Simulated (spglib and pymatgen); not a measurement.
Space group P2₁/m (No. 11); a = 5.4083 Å, b = 7.1584 Å, c = 5.4493 Å, α = 90.00°, β = 116.72°, γ = 90.00°

| atom | site | symmetry | x | y | z |
|---|---|---|---|---|---|
| Na | 2e | m | 0.2806 | 0.2500 | 0.6586 |
| Ca | 2a | -1 | 0.0000 | 0.0000 | 0.0000 |
| Si | 2e | m | 0.6228 | 0.2500 | 0.3322 |
| O | 2e | m | 0.2894 | 0.2500 | 0.2334 |
| O | 2e | m | 0.1959 | 0.7500 | 0.3327 |
| O | 4f | 1 | 0.7117 | 0.0597 | 0.2156 |

### Question
Generate every atomic position in the conventional cell.

### Answer
14 atoms, in fractional coordinates:

```tsv
atom	x	y	z
Na	0.2806	0.2500	0.6586
Na	0.7194	0.7500	0.3414
Ca	0.0000	0.0000	0.0000
Ca	0.0000	0.5000	0.0000
Si	0.3772	0.7500	0.6678
Si	0.6228	0.2500	0.3322
O	0.2894	0.2500	0.2334
O	0.7106	0.7500	0.7666
O	0.1959	0.7500	0.3327
O	0.8041	0.2500	0.6673
O	0.2883	0.5597	0.7844
O	0.2883	0.9403	0.7844
O	0.7117	0.0597	0.2156
O	0.7117	0.4403	0.2156
```

Coordinates from mp-1104298 of the Materials Project (computed, not measured). Analysis: spglib and pymatgen, 0.01 Å.
